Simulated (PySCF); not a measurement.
Gas-phase reaction: 2 O3 + 6 SiCl ⇌ Si3O3 + 3 SiOCl2

Energies from PySCF (xtb for GFN2), thermal terms from the rigid-rotor harmonic-oscillator model, ideal gas at 1 bar. † marks an energy on the PBE0/def2-TZVP geometry and frequencies; other levels use their own. MP2 freezes the core. Open shells (unrestricted): SiCl (multiplicity 2); the rest are closed-shell singlets. GFN2 has no spin-polarisation term. Spin-orbit splitting is ignored; it lowers the true energy and changes the entropy of SiCl. B3LYP is the form with VWN-RPA correlation. Si3O3, SiOCl2: computed as isolated molecules; such fragments, hydroxides, amides, oligomers or adducts are transient or little studied in the gas. MP2 isn't extrapolated to the basis-set limit. Strong static correlation: O3.

```
level              ΔH°(298 K), kJ
-----------------  --------------
B3LYP/def2-TZVP†            -3178
BLYP/def2-TZVP†        (withheld)
GFN2-xTB                    -3690
MP2/def2-SVP†               -3155
r2SCAN/def2-TZVP†      (withheld)
```

Problem. Fill in the missing entries.

Solution. 
- BLYP/def2-TZVP†, ΔH°(298 K), kJ: -3014
- r2SCAN/def2-TZVP†, ΔH°(298 K), kJ: -3248
